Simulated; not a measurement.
Input (RI-MP2/def2-QZVPPD):
A basis named .json is the Basis Set Exchange file of that set.

Input for the program:
```yaml
crystal:
  periodic: [false, false, false]
  atoms:
    - {symbol: Zr, position_ang: [0.91785357, -0.40316411, 0.19130553]}
    - {symbol: O, position_ang: [1.71409814, -0.17491251, -1.33221914]}
    - {symbol: Br, position_ang: [-1.44076938, 0.50073899, 0.08587234]}
basis:
  gaussian:
    orbitals: def2-QZVPPD.json
    fitting: {mean_field: def2-universal-jkfit, correlation: def2-QZVPPD-RIFIT.json}
magnetization: {spin_polarized: true, initial_magnetization: 1}
correlation: {method: mp2, electrons: outside_noble_gas}
```

Output:

```
Functional definition: HF
integrals: 0.34 GiB planned
598 factors; integrals over basis functions are off by at most 1.5e0 eV
723 factors; integrals over basis functions are off by at most 1.3e1 eV
mean field: 1.01 GiB planned
mean field evaluation 1: about -73297.6698 eV, gradient 4.6e1 eV
mean field evaluation 2: about -73281.1505 eV, gradient 8.3e1 eV
mean field evaluation 4: about -73307.0419 eV, gradient 1.7e0 eV
mean field evaluation 8: about -73307.0971 eV, gradient 2.3e-1 eV
mean field evaluation 16: about -73304.6216 eV, gradient 7.6e-3 eV
mean field evaluation 32: about -73307.1173 eV, gradient 2.3e-6 eV
mean field evaluation 64: about -73307.0963 eV, gradient 1.8e0 eV
mean field evaluation 96: about -73304.7267 eV, gradient 2.9e0 eV
mean field evaluation 128: about -73307.1173 eV, gradient 2.4e-4 eV
mean field -73307.11727229 eV, -2693.9868704078 hartree, gradient 2.6e-6 eV, S^2 0.761986; 12 other end points of the search recorded, 0 dependent functions left out
19 core orbitals not correlated
reference -73307.11727229 eV, -2693.9868704078 hartree; 9, 8 occupied and 217, 218 virtual orbitals, 723 factors
second order -15.15586962 eV of doubles, -0.00000000 eV of singles
Total energy: -73322.27314191 eV, -2694.5438383434 hartree
```

The spin state was set by rule; other spins were not relaxed.
